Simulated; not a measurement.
**Scanning a strain in random rock-salt alloy of HfN and TiN**

How does the cell respond to a strain?

Main program and level: unnamed code; Kohn-Sham DFT, LDA, PAW set soft_1, plane waves.

**1. The structure**

The cell holds 64 atoms: 24 Ti, 32 N and 8 Hf. Cell: a = 8.625 Å, b = 8.625 Å, c = 8.625 Å, α = 90.0°, β = 90.0°, γ = 90.0°. Rock-salt HfN, 2 x 2 x 2 conventional cells, 24 of 32 Hf sites given to Ti at random (x = 0.750), lattice by Vegard's rule (a = 4.313 A); displaced by a Gaussian of 0.02 A.

**2. Script and output**

ASE makes the structure inside the script; the seeds are typed, so the same atoms come back each time. The 2×2×2 mesh is chosen so that along the periodic directions points times cell width come to 17.2 Å or more. A smearing of 0.05 eV is typed, narrow for a metal. The PAW files are read from a folder beside the script (unnamed code's set soft_1), and the density starts from superposed atoms. These files were made with PBE and serve the other functionals as an approximation. The atoms are relaxed first, so that the scan starts at or near a minimum at this cell. No cutoff is typed, so the potentials' recommended one is used (420 eV). Small strains of both signs give the curvature.

curve.py reads:

```python
import time
import warnings
import numpy as np
from ase.build import bulk
import dft as az

warnings.simplefilter("ignore", az.DeckWarning)
u = bulk('HfN', 'rocksalt', a=4.3127, cubic=True)
atoms = u.repeat([2, 2, 2])
rng = np.random.default_rng(141)
sites = rng.permutation([a.index for a in atoms if a.symbol == 'Hf'])
new = ['Ti'] * 24
for k, e in zip(sites, new): atoms[k].symbol = e
atoms.rattle(0.02, seed=141)
atoms.wrap()
print(f"{len(atoms)} atoms ({atoms.get_chemical_formula()}), volume {atoms.get_volume():.1f} A^3")

def setup(atoms):
    return (
        az.Crystal.from_ase(atoms)
        .calculation()
        .functional("lda")
        .pseudopotentials("paw", paw={"folder": "./paw"}, xc_functional="pbe")
        .kpoints(2, 2, 2)
        .occupations("fermi_dirac", width=0.05)
    )

def gap_of(report):
    e = np.concatenate(report["eigenvalues_ev"]); f = np.concatenate(report["occupations"])
    f = f / f.max()  # a half-filled level counts on both sides, so the gap is then zero
    return e[f > 0.3].max(), e[f < 0.7].min()

def relaxed(atoms):
    steps = []
    calc = setup(atoms).relax(force_tolerance=0.03, max_steps=48).forces()
    keep = lambda event: steps.append(event["data"]) if event["event"] == "relax_step" and event["data"].get("accepted", True) else None
    try:
        az.Session.from_yaml(calc.to_yaml()).plan(threads=4).execute(on_event=keep)
    except az.NonConvergedError as error:
        print("relaxation stopped at the step limit:", str(error).split(". ")[0])
    final = atoms.copy()
    final.set_cell(steps[-1].get("cell_ang", atoms.cell))
    final.positions = steps[-1]["positions_ang"]
    print(f"{len(steps)} steps, energy change {steps[-1]['lagrangian_ev'] - steps[0]['lagrangian_ev']:+.3f} eV, largest force component {steps[-1]['allowed_force_max_ev_ang']:.3f} eV/A", flush=True)
    return final

start = time.time()
start_cell = relaxed(atoms)
start_cell.set_constraint()
print(f"relaxed first, in {time.time() - start:.0f} s")

rows = []
for x in [-0.03, -0.02, -0.01, 0, 0.01, 0.02, 0.03]:
    a = start_cell.copy()
    a.set_cell(a.cell[:] @ (np.eye(3) + x * np.array([[0, 0, 0], [0, 0, 0], [0, 0, 1]])), scale_atoms=True)
    try:
        r = setup(a).forces().stress().band_table().run(threads=4).report
    except az.DftError as error:
        print(x, 'failed:', str(error)[:110])
        continue
    print(x, f"F = {r['free_energy_ev']:.4f} eV after {r['n_iterations']} iterations", flush=True)
    homo, lumo = gap_of(r)
    rows.append((x, r['free_energy_ev'], np.sqrt(np.mean(np.square(r['forces_ev_ang']))), max(lumo - homo, 0), np.trace(r['stress_gpa']) / 3))
low = min(e for _, e, *_ in rows)
print("    strain  E - Emin (meV/atom)  rms force (eV/A)  gap (eV)  P (GPa)")
for x, e, f, gap, p in rows:
    print(f"{x:10.3f} {1000 * (e - low) / len(atoms):20.2f} {f:17.3f} {gap:9.3f} {p:8.2f}")
```

The run is started by

```console
> python curve.py
```

What it wrote:

```text
64 atoms (Hf8N32Ti24), volume 641.7 A^3
5 steps, energy change -1.271 eV, largest force component 0.021 eV/A
relaxed first, in 228 s
-0.03 F = -194716.7660 eV after 14 iterations
-0.02 F = -194717.0700 eV after 14 iterations
-0.01 F = -194717.0638 eV after 14 iterations
0 F = -194716.7804 eV after 13 iterations
0.01 F = -194716.2522 eV after 13 iterations
0.02 F = -194715.5106 eV after 12 iterations
0.03 F = -194714.5754 eV after 13 iterations
    strain  E - Emin (meV/atom)  rms force (eV/A)  gap (eV)  P (GPa)
    -0.030                 4.75             0.077     0.000    -0.91
    -0.020                 0.00             0.050     0.000    -4.31
    -0.010                 0.10             0.024     0.000    -7.39
     0.000                 4.53             0.004     0.000   -10.19
     0.010                12.78             0.021     0.000   -12.71
     0.020                24.37             0.040     0.000   -14.98
     0.030                38.98             0.058     0.000   -17.02
```

Run time: 12 min. Hardware: 4 threads of Arm Neoverse V2, shared host; peak memory 5.7 GiB; 47 min of CPU time.

**3. Results**

| Item | Value |
| --- | --- |
| lowest point of the scan | a strain of -0.02 |
| energy range | 39.0 meV/atom |
| curvature of the energy density for a stretch along z | 616 GPa |

The lowest of the points computed is at a strain of -0.02; the scan spans 39.0 meV/atom. The curvature for a stretch along z is 616 GPa; the ions are clamped to the strained cell, which stiffens it against the relaxed value when the start is relaxed, and any stress left in the start enters it too (here -10.2 GPa). Bands overlap or touch in every run, so the cell is a metal at this level and any non-zero gap printed is a spacing between sampled levels. A metal needs a dense mesh, and this one wasn't tested.

[Logs are printed without paths, hosts, clocks, repeated set-up lines and the standing remarks that a program may print on its own settings, such as how far it seeks lower states.]

[Hosts, paths, dates, database ids (printed as entryN), source tags and the programs' standing remarks are cut or masked in the printed files.]

[Scripts of this kind were picked in part by their result: those with far moves, changed bonds, near-zero gaps or large misses at database cells are mostly left out.]
